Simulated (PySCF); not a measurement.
Gas-phase reaction: 3 BH2F + BCl3 + ClF → 3 H2 + 4 BClF

Method: PySCF energies (xtb for GFN2) plus ideal-gas RRHO corrections (1 bar). † marks an energy on the PBE0/def2-TZVP geometry and frequencies; other levels use their own. MP2 freezes the core. Open shells (unrestricted): BClF (multiplicity 2); the rest are closed-shell singlets. GFN2 has no spin-polarisation term. BH2F: computed as isolated molecules; such fragments, hydroxides, amides, oligomers or adducts are transient or little studied in the gas. MP2 isn't extrapolated to the basis-set limit.

MP2/def2-SVP† gives ΔH°(298 K) = 304 kJ.

Problem. What do ωB97M-V/def2-TZVP†, PBE/def2-TZVP†, GFN2-xTB give?

Solution. ωB97M-V/def2-TZVP†: 373 kJ; PBE/def2-TZVP†: 297 kJ; GFN2-xTB: 767 kJ. For scale, ΔH°(298 K) is 304 kJ at this level, 373 kJ at ωB97M-V/def2-TZVP†, and runs from 186 to 767 kJ over the 20 levels computed.
